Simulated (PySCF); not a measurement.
Gas-phase reaction: H2S + 2 CH2 ⇌ (CH3)2S

Computed with PySCF and rigid-rotor harmonic-oscillator thermochemistry at 1 bar. † marks an energy on the PBE0/def2-TZVP geometry and frequencies; other levels use their own. MP2 freezes the core. Open shells (unrestricted): CH2 (multiplicity 3); the rest are closed-shell singlets. B3LYP is the form with VWN-RPA correlation. MP2 isn't extrapolated to the basis-set limit.

PBE/def2-SVP gives ΔH°(298 K) = -817 kJ.

### Question
What do MP2/def2-TZVPP†, B3LYP/def2-TZVP†, HF/def2-TZVP† give?

### Answer
MP2/def2-TZVPP†: -803 kJ; B3LYP/def2-TZVP†: -773 kJ; HF/def2-TZVP†: -509 kJ. For scale, ΔH°(298 K) is -817 kJ at this level, -808 kJ at ωB97M-V/def2-TZVP†, and runs from -1096 to -509 kJ over the 20 levels computed († marks an energy on the PBE0/def2-TZVP geometry).
